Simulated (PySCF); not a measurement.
Gas-phase reaction: (CH₃)₂Si + 2 CH₃ = Si(CH₃)₄

Computed with PySCF and rigid-rotor harmonic-oscillator thermochemistry at 1 bar. † marks an energy on the PBE0/def2-TZVP geometry and frequencies; other levels use their own. 6-31G* has spherical d functions here. Open shells (unrestricted): CH₃ (multiplicity 2); the rest are closed-shell singlets. B3LYP is the form with VWN-RPA correlation. No R ln 2 is added for the mirror-image form of (CH₃)₂Si. (CH₃)₂Si: computed as isolated molecules; such fragments, hydroxides, amides, oligomers or adducts are transient or little studied in the gas. The harmonic model lacks anharmonicity and excited electronic states, which grow with temperature; levels with a mode under 35 cm⁻¹ are left out. Internal rotation in (CH₃)₂Si, Si(CH₃)₄ is treated as a harmonic vibration of one conformer, which makes the entropy rough.

ΔH° and ΔS° at 298 K: B3LYP/6-31G* -610 kJ, -333 J/K; BLYP/def2-TZVP† -580 kJ, -330 J/K; HF/6-31G* -493 kJ, -346 J/K; M06-2X/def2-TZVP† -650 kJ, -330 J/K.

Problem. With the heat capacities included, give log10 K (1 bar) at 800, 1200, 1400, 1600, 2000 K from B3LYP/6-31G*, BLYP/def2-TZVP†, HF/6-31G*, M06-2X/def2-TZVP†.

Solution. 
| T (K) | B3LYP/6-31G* | BLYP/def2-TZVP† | HF/6-31G* | M06-2X/def2-TZVP† |
|---|---|---|---|---|
| 800 | 22.3 | 20.6 | 14.0 | 25.2 |
| 1200 | 9.2 | 8.2 | 3.3 | 11.2 |
| 1400 | 5.5 | 4.6 | 0.3 | 7.2 |
| 1600 | 2.8 | 2.0 | -1.9 | 4.3 |
| 2000 | -1.0 | -1.6 | -4.9 | 0.3 |
